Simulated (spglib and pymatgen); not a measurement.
Simulated powder pattern, Fe Kα, λ = 1.93735 Å (kinematic, ideal powder, no thermal factors, no anomalous dispersion; the 14 strongest lines at most, above 1 %, up to 2θ = 90°):

| 2θ (°) | I/Imax (%) |
|---|---|
| 12.07 | 68 |
| 19.58 | 100 |
| 24.02 | 75 |
| 26.47 | 60 |
| 28.95 | 42 |
| 29.15 | 48 |
| 30.85 | 28 |
| 32.34 | 31 |
| 35.61 | 93 |
| 37.77 | 48 |
| 39.59 | 35 |
| 40.82 | 45 |
| 41.10 | 32 |
| 43.43 | 49 |

Q: Pick the candidate that matches the pattern.
A. KZn2(PO4)2, P-1 (No. 2), a = 5.2515 Å, b = 9.0190 Å, c = 9.5979 Å, α = 97.33°, β = 101.57°, γ = 106.84°
B. K2Zn(GeO3)2, C222₁ (No. 20), a = 6.5107 Å, b = 9.9060 Å, c = 11.0650 Å, α = β = γ = 90.00°
C. BaZnP2O7, P-1 (No. 2), a = 5.3806 Å, b = 7.5943 Å, c = 7.6851 Å, α = 102.73°, β = 93.12°, γ = 94.00°
D. K3La(PO4)2, P2₁/m (No. 11), a = 7.6121 Å, b = 5.7410 Å, c = 9.7382 Å, α = γ = 90.00°, β = 91.24°

A: A, KZn2(PO4)2, P-1 (No. 2), a = 5.2515 Å, b = 9.0190 Å, c = 9.5979 Å, α = 97.33°, β = 101.57°, γ = 106.84°

Other candidates: BaZnP2O7, DFT-relaxed, Materials Project mp-14345; K2Zn(GeO3)2, DFT-relaxed, Materials Project mp-560398; K3La(PO4)2, DFT-relaxed, Materials Project mp-1019793.

Coordinates from mp-1194488 of the Materials Project (computed, not measured). (spglib and pymatgen; tolerance 0.01 Å.)
